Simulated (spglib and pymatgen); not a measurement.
Cs2KYCl6: one structure

An unreduced description of a crystal follows.

```
CELL_PARAMETERS angstrom
      5.92296    -1.02732    -5.32263
      4.79418     6.15152    -1.90835
      6.51851     7.21779     5.86063
ATOMIC_POSITIONS crystal
  Cl 0.28040 0.60974 0.74139
  Cl 0.28040 0.07558 0.74139
  Cl 0.74624 0.60974 0.74139
  Cl 0.28040 0.07558 0.27555
  Cl 0.28040 0.54142 0.27555
  Cl 0.81456 0.54142 0.27555
  Cs 0.78040 0.07558 0.25847
  Cs 0.78040 0.07558 0.75847
  K  0.28040 0.07558 0.00847
  Y  0.28040 0.07558 0.50847
```

Reduce this cell to its standard setting and name the space group.

Cubic, point group m-3m, Pearson symbol cF40; the primitive cell holds 10 atoms. Sites, in one of the equivalent choices of origin:

Space group Fm-3m (No. 225); a = b = c = 11.3549 Å, α = β = γ = 90.00°

| atom | site | symmetry | x | y | z |
|---|---|---|---|---|---|
| K | 4b | m-3m | 0.5000 | 0.5000 | 0.5000 |
| Cs | 8c | -43m | 0.2500 | 0.2500 | 0.2500 |
| Y | 4a | m-3m | 0.0000 | 0.0000 | 0.0000 |
| Cl | 24e | 4m.m | 0.0000 | 0.0000 | 0.2329 |

The structure is the DFT-relaxed one (GGA, GGA+U or r2SCAN) of Materials Project entry mp-1112690. Analysis: spglib and pymatgen, 0.01 Å.
